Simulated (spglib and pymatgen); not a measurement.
## Ba$_{2}$PrRuO$_{6}$ structure problem

This cell was written in a non-standard basis with a shifted origin.

```yaml
crystal:
  lattice:
    - [-4.31566, 0.00000, -4.31566]
    - [8.63132, 8.63132, 8.63132]
    - [0.00000, 4.31566, -4.31566]
  atoms:
    - { symbol: Ba, position: [0.58695, 0.89234, 0.72301] }
    - { symbol: Ba, position: [0.58695, 0.39234, 0.72301] }
    - { symbol: O, position: [0.50487, 0.87182, 0.26405] }
    - { symbol: O, position: [0.12799, 0.41286, 0.18197] }
    - { symbol: O, position: [0.04591, 0.87182, 0.72301] }
    - { symbol: O, position: [0.66903, 0.41286, 0.18197] }
    - { symbol: O, position: [0.04591, 0.87182, 0.26405] }
    - { symbol: O, position: [0.12799, 0.41286, 0.72301] }
    - { symbol: Pr, position: [0.58695, 0.14234, 0.72301] }
    - { symbol: Ru, position: [0.58695, 0.64234, 0.72301] }
```

Find the space group, the conventional cell and the occupied Wyckoff positions.

Cubic, point group m-3m, Pearson symbol cF40; the primitive cell holds 10 atoms. Sites, in one of the equivalent choices of origin:

Space group Fm-3m (No. 225); a = b = c = 8.631 Å, α = β = γ = 90.00°

| atom | site | symmetry | x | y | z |
|---|---|---|---|---|---|
| Ba | 8c | -43m | 0.2500 | 0.2500 | 0.2500 |
| Pr | 4a | m-3m | 0.0000 | 0.0000 | 0.0000 |
| Ru | 4b | m-3m | 0.5000 | 0.5000 | 0.5000 |
| O | 24e | 4m.m | 0.0000 | 0.0000 | 0.2705 |

Structure: Materials Project mp-12912, relaxed with DFT. (spglib and pymatgen; tolerance 0.01 Å.)
